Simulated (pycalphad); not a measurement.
CALPHAD calculation (pycalphad, COST 507 light-alloy database (1999)), 1 atm. These are 1990s assessments: newer ones move some temperatures and phases.

**Question.** How does the equilibrium phase assembly of Al-4.255Sn (wt.%) change on cooling from 1100 K to 380 K?

**Answer.** 
| T (K) | phases above | phases below |
|---|---|---|
| 927.2 | liquid | fcc + liquid |
| 502.4 | fcc + liquid | bct (Sn) + fcc |
Changes were sought between steps of 40 K, so a narrower field can be missed.
